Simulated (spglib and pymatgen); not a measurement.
**Ge3Pt2: a form to analyse**

An unreduced description of a crystal follows.

```yaml
crystal:
  lattice:
    - [16.38359, 0.00000, 0.00000]
    - [16.38359, 0.00000, 6.20484]
    - [0.00000, -3.46874, 0.00000]
  atoms:
    - { symbol: Ge, position: [0.50197, 0.44191, 0.92902] }
    - { symbol: Ge, position: [0.90200, 0.34463, 0.92902] }
    - { symbol: Ge, position: [0.37695, 0.06693, 0.92902] }
    - { symbol: Ge, position: [0.03323, 0.09294, 0.92902] }
    - { symbol: Ge, position: [0.51853, 0.56693, 0.42902] }
    - { symbol: Ge, position: [0.98727, 0.91590, 0.42902] }
    - { symbol: Ge, position: [0.11850, 0.66421, 0.42902] }
    - { symbol: Ge, position: [0.58242, 0.16421, 0.92902] }
    - { symbol: Ge, position: [0.43808, 0.84463, 0.42902] }
    - { symbol: Ge, position: [0.64355, 0.94191, 0.42902] }
    - { symbol: Ge, position: [0.81023, 0.59294, 0.42902] }
    - { symbol: Ge, position: [0.21027, 0.41590, 0.92902] }
    - { symbol: Pt, position: [0.80698, 0.70088, 0.92902] }
    - { symbol: Pt, position: [0.19990, 0.80796, 0.92902] }
    - { symbol: Pt, position: [0.82060, 0.20088, 0.42902] }
    - { symbol: Pt, position: [0.54755, 0.29638, 0.42902] }
    - { symbol: Pt, position: [0.21352, 0.30796, 0.42902] }
    - { symbol: Pt, position: [0.13147, 0.21246, 0.42902] }
    - { symbol: Pt, position: [0.47295, 0.71246, 0.92902] }
    - { symbol: Pt, position: [0.88903, 0.79638, 0.92902] }
```

### Question
Find the space group, the conventional cell and the occupied Wyckoff positions.

### Answer
Orthorhombic, point group mmm, Pearson symbol oP20; the primitive cell holds 20 atoms. Sites, in one of the equivalent choices of origin:

Space group Pnma (No. 62); a = 16.3836 Å, b = 3.4687 Å, c = 6.2048 Å, α = β = γ = 90.00°

```
atom  site  symmetry       x       y       z
----  ----  --------  ------  ------  ------
Ge      4c       .m.  0.0708  0.7500  0.4375
Ge      4c       .m.  0.2320  0.2500  0.6598
Ge      4c       .m.  0.1115  0.2500  0.9115
Pt      4c       .m.  0.1707  0.2500  0.2920
Pt      4c       .m.  0.4932  0.2500  0.3035
```

Structure: Materials Project mp-542587, relaxed with DFT. Analysis: spglib and pymatgen, 0.01 Å.
